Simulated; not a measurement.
Cell A: SnS (Pnma), 32 atoms in the cell, the relaxed perfect crystal repeated, atoms not moved again, k-point mesh 2×3×3 on the run's own vectors.

Cell B: a supercell of 32 sites of SnS (Pnma) with S on a Sn site (1 Sn at 2.35 Å); Sn on a S site (1 S at 2.35 Å and 2 Sn at 3.03 Å); the closest two of these centres are 2.3 Å apart; atoms over 4.5 Å from these centres sit 0.15 Å off their sites on average, so the host itself has distorted; spin state with r2SCAN: run without spin, k-point mesh 2×3×3.
```xyz
32
Lattice="11.4045 0.0000 0.0000 0.0000 7.9161 0.0000 0.0000 0.0000 9.0629" Properties=species:S:1:pos:R:3 pbc="T T T"
Sn     7.2584     1.0787     1.8028
Sn     4.1735     2.9685     2.8386
S      9.5624     2.9685     4.0648
Sn     1.4676     1.0080     0.5321
S      4.0190     1.0149     0.0180
Sn     7.2544     2.9685     4.4875
S      1.6549     2.9685     2.3013
S      9.8301     0.7980     1.7364
Sn     7.3179     0.5546     6.3152
Sn     4.3381     2.9685     7.3269
Sn    10.0209     2.9685     8.5723
Sn     1.3063     1.0115     5.1272
S      3.8898     0.9808     4.5756
S      7.4304     2.9685     9.0433
S      1.7520     2.9685     6.8280
S      9.7546     0.7977     7.0091
Sn     7.2584     4.8584     1.8028
Sn     4.3022     6.9266     2.8909
Sn    10.2030     6.9266     3.6651
Sn     1.4676     4.9291     0.5321
S      4.0190     4.9222     0.0180
S      7.6444     6.9266     4.2073
S      1.7863     6.9266     2.2555
S      9.8301     5.1391     1.7364
Sn     7.3179     5.3825     6.3152
Sn     4.1997     6.9266     7.3381
Sn     9.6579     6.9266     8.8861
Sn     1.3063     4.9256     5.1272
S      3.8898     4.9563     4.5756
S      7.1492     6.9266     9.2268
S      1.6554     6.9266     6.8413
S      9.7546     5.1394     7.0091
```

Cell C: a supercell of 32 sites of SnS (Pnma) with Sn on a S site (6 Sn at 2.90–3.21 Å); spin state with r2SCAN: run without spin, k-point mesh 2×3×3.
```xyz
32
Lattice="11.4045 0.0000 0.0000 0.0000 7.9161 0.0000 0.0000 0.0000 9.0629" Properties=species:S:1:pos:R:3 pbc="T T T"
Sn     7.1980     0.9861     1.6474
Sn     4.2761     2.9685     2.9992
Sn    10.1147     2.9685     3.6829
Sn     1.4011     0.9864     0.6573
S      3.9779     1.0007     0.1595
Sn     7.2007     2.9685     4.1748
S      1.6827     2.9685     2.4131
S      9.7825     0.9126     2.0863
Sn     7.0790     0.9063     6.2126
Sn     4.3242     2.9685     7.4945
Sn     9.9983     2.9685     8.3950
Sn     1.3826     0.9955     5.1906
S      3.9406     0.9707     4.6513
S      7.4182     2.9685     9.0054
S      1.7434     2.9685     6.9054
S      9.6569     1.0111     6.6949
Sn     7.1980     4.9510     1.6474
Sn     4.3215     6.9266     2.9012
Sn    10.0121     6.9266     3.9086
Sn     1.4011     4.9507     0.6573
S      3.9779     4.9364     0.1595
S      7.4212     6.9266     4.4589
S      1.7439     6.9266     2.3701
S      9.7825     5.0245     2.0863
Sn     7.0790     5.0307     6.2126
Sn     4.3031     6.9266     7.4849
Sn     9.9999     6.9266     8.3937
Sn     1.3826     4.9416     5.1906
S      3.9406     4.9664     4.6513
S      7.3877     6.9266     8.9196
S      1.6879     6.9266     6.8991
S      9.6569     4.9260     6.6949
```

Cell D: a supercell of 32 sites of SnS (Pnma) with S on a Sn site (2 S at 2.08 Å); spin state with r2SCAN: run without spin, k-point mesh 2×3×3.
```xyz
32
Lattice="11.4045 0.0000 0.0000 0.0000 7.9161 0.0000 0.0000 0.0000 9.0629" Properties=species:S:1:pos:R:3 pbc="T T T"
Sn     7.0965     1.0152     1.7401
S      4.3315     2.9685     3.3165
Sn    10.1574     2.9685     3.8281
Sn     1.2808     0.9960     0.5938
S      3.9424     0.9427     0.1841
S      7.5445     2.9685     4.4363
S      1.3151     2.9685     2.1770
S      9.6576     0.9555     2.1923
Sn     7.1107     1.0315     6.1218
Sn     4.3520     2.9685     7.5775
Sn     9.9428     2.9685     8.4179
Sn     1.4740     1.0527     5.0729
S      4.1103     1.2709     4.4984
S      7.4003     2.9685     9.0536
S      1.7951     2.9685     6.9139
S      9.6575     0.9807     6.7113
Sn     7.0965     4.9219     1.7401
Sn     4.2229     6.9266     2.5653
Sn     9.9787     6.9266     3.9473
Sn     1.2808     4.9411     0.5938
S      3.9424     4.9944     0.1841
S      7.4164     6.9266     4.4529
S      1.6794     6.9266     2.4124
S      9.6576     4.9816     2.1923
Sn     7.1107     4.9056     6.1218
Sn     4.4454     6.9266     7.5365
Sn     9.9228     6.9266     8.4514
Sn     1.4740     4.8844     5.0729
S      4.1103     4.6662     4.4984
S      7.3669     6.9266     9.0585
S      1.9417     6.9266     6.6312
S      9.6575     4.9564     6.7113
```

Computed with an electronic-structure code (plane waves, PAW), the program's default PAW set, cutoff 500 eV. The structures are at rest with r2SCAN+D4, within the held lattices; other levels are single points on them. Neutral cells; Fermi-Dirac smearing of at most 0.05 eV in the solids, energies taken to zero width. The lattices are those relaxed with r2SCAN+D4, so at other levels the solids can be strained. Larger cells are relaxed on a coarser mesh till forces fall under 0.03 eV/Å, which some starts already meet. The structures are the rest points that the relaxations reached, not proven lowest. The runs are scalar-relativistic, without spin-orbit coupling. No correction for cell size. A dispersion term ran beside these levels; it doesn't touch the electrons. Gaps are highest filled to lowest empty Kohn-Sham level on the run's k-point mesh, states of defects and surfaces included; edges off the mesh make the true gap smaller, and under 0.08 eV counts as none; a gap is called direct where the least direct separation is within 0.02 eV of it.

**Question.** Rank these by band gap (eV) (highest first), as r2SCAN gives it.

**Answer.** A (1.24), D (0.97), B (0.37), C (none)

The program is an electronic-structure code.
